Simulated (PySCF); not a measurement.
Gas-phase reaction: C2F5 ⇌ 2 CF + 3 F

Method: PySCF energies plus ideal-gas RRHO corrections (1 bar). † marks an energy on the PBE0/def2-TZVP geometry and frequencies; other levels use their own. CCSD(T) freezes the core. Open shells (unrestricted): C2F5 (multiplicity 2), CF (multiplicity 2), F (multiplicity 2). Spin-orbit splitting is ignored; it lowers the true energy and changes the entropy of CF, F. C2F5: computed as isolated molecules; such fragments, hydroxides, amides, oligomers or adducts are transient or little studied in the gas. CCSD(T) isn't extrapolated to the basis-set limit.

PBE/def2-SVP gives ΔH°(298 K) = 1799 kJ.

Task: What do CCSD(T)/def2-SVP†, M06-2X/def2-TZVP†, ωB97M-V/def2-TZVP† give?

Result: CCSD(T)/def2-SVP†: 1563 kJ; M06-2X/def2-TZVP†: 1650 kJ; ωB97M-V/def2-TZVP†: 1633 kJ. For scale, ΔH°(298 K) is 1799 kJ at this level, 1633 kJ at ωB97M-V/def2-TZVP†, and runs from 1110 to 2075 kJ over the 18 levels computed († marks an energy on the PBE0/def2-TZVP geometry).
